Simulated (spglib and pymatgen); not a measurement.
```cif
data_As2Cu5O10
_chemical_formula_sum 'Cu5 As2 O10'
_space_group_name_H-M_alt 'P-1'
_space_group_IT_number 2
_space_group_name_Hall '-P 1'
_cell_length_a 5.13384
_cell_length_b 6.25408
_cell_length_c 6.28384
_cell_angle_alpha 100.600
_cell_angle_beta 96.439
_cell_angle_gamma 95.150
loop_
_space_group_symop_operation_xyz
  'x, y, z'
  '-x, -y, -z'
loop_
_atom_site_label
_atom_site_type_symbol
_atom_site_symmetry_multiplicity
_atom_site_Wyckoff_symbol
_atom_site_fract_x
_atom_site_fract_y
_atom_site_fract_z
_atom_site_occupancy
Cu1 Cu 1 b 0.00000 0.00000 0.50000 1
Cu2 Cu 2 i 0.85690 0.33500 0.27770 1
Cu3 Cu 2 i 0.25810 0.12360 0.05510 1
As1 As 2 i 0.40740 0.66310 0.27180 1
O1 O 2 i 0.98160 0.05650 0.21390 1
O2 O 2 i 0.42010 0.81380 0.06930 1
O3 O 2 i 0.19340 0.43470 0.16600 1
O4 O 2 i 0.70690 0.18970 0.50740 1
O5 O 2 i 0.28360 0.39130 0.64890 1
```

Question: With the formal charges Cu +2, As +5, O -2, give the electrostatic site potentials and the Ewald energy per formula unit.

Answer: Ewald energy -656.78 eV per Cu5(AsO5)2 (-63369 kJ/mol). Potentials: Cu (1b) -27.20 V, Cu (2i at 0.857, 0.335, 0.278) -25.27 V, Cu (2i at 0.258, 0.124, 0.055) -26.85 V, As (2i) -52.36 V, O (2i at 0.982, 0.056, 0.214) 20.58 V, O (2i at 0.420, 0.814, 0.069) 27.46 V, O (2i at 0.193, 0.435, 0.166) 28.04 V, O (2i at 0.707, 0.190, 0.507) 27.20 V, O (2i at 0.284, 0.391, 0.649) 28.49 V (zero of potential: the cell average). This is the point-charge term alone, without repulsion, polarisation or covalency.

Structure: Materials Project mp-1105463, relaxed with DFT. Analysis: spglib and pymatgen, 0.01 Å.
